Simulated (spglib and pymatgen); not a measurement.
Space group P4/nmm, origin choice 1 (No. 129); a = 3.5930 Å, b = 3.5930 Å, c = 8.9521 Å, α = 90.00°, β = 90.00°, γ = 90.00°

| atom | site | symmetry | x | y | z |
|---|---|---|---|---|---|
| Zr | 2c | 4mm | 0.5000 | 0.0000 | 0.2304 |
| Ni | 2b | -4m2 | 0.5000 | 0.5000 | 0.5000 |
| P | 2a | -4m2 | 0.0000 | 0.0000 | 0.0000 |
| P | 2c | 4mm | 0.0000 | 0.5000 | 0.3468 |

**Question.** Generate every atomic position in the conventional cell.

**Answer.** 8 atoms, in fractional coordinates:

```csv
atom,x,y,z
Zr,0.0000,0.5000,0.7696
Zr,0.5000,0.0000,0.2304
Ni,0.0000,0.0000,0.5000
Ni,0.5000,0.5000,0.5000
P,0.0000,0.0000,0.0000
P,0.5000,0.5000,0.0000
P,0.0000,0.5000,0.3468
P,0.5000,0.0000,0.6532
```

Structure: Materials Project mp-1078514, relaxed with DFT. Worked out with spglib and pymatgen to 0.01 Å.
